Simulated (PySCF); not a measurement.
Gas-phase reaction: GeH2Cl2 + 2 Cl ⇌ GeHCl3 + HCl

Computed with PySCF (xtb for GFN2) and rigid-rotor harmonic-oscillator thermochemistry at 1 bar. † marks an energy on the PBE0/def2-TZVP geometry and frequencies; other levels use their own. MP2 and CCSD(T) freeze the core. Open shells (unrestricted): Cl (multiplicity 2); the rest are closed-shell singlets. GFN2 has no spin-polarisation term. Spin-orbit splitting is ignored; it lowers the true energy and changes the entropy of Cl. Ge: all electrons, no relativistic terms. MP2 isn't extrapolated to the basis-set limit. CCSD(T) isn't extrapolated to the basis-set limit.

| level | ΔH°(298 K), kJ |
|---|---|
| CCSD(T)/def2-SVP† | -432 |
| GFN2-xTB | (withheld) |
| M06-2X/def2-TZVP† | -493 |
| MP2/def2-TZVPP† | -503 |
| PBE0/def2-QZVP† | -485 |
| r2SCAN/def2-TZVP† | (withheld) |
| LDA/def2-TZVP† | (withheld) |

Question: Complete the blanks.

Answer: 
- GFN2-xTB, ΔH°(298 K), kJ: -474
- r2SCAN/def2-TZVP†, ΔH°(298 K), kJ: -490
- LDA/def2-TZVP†, ΔH°(298 K), kJ: -575
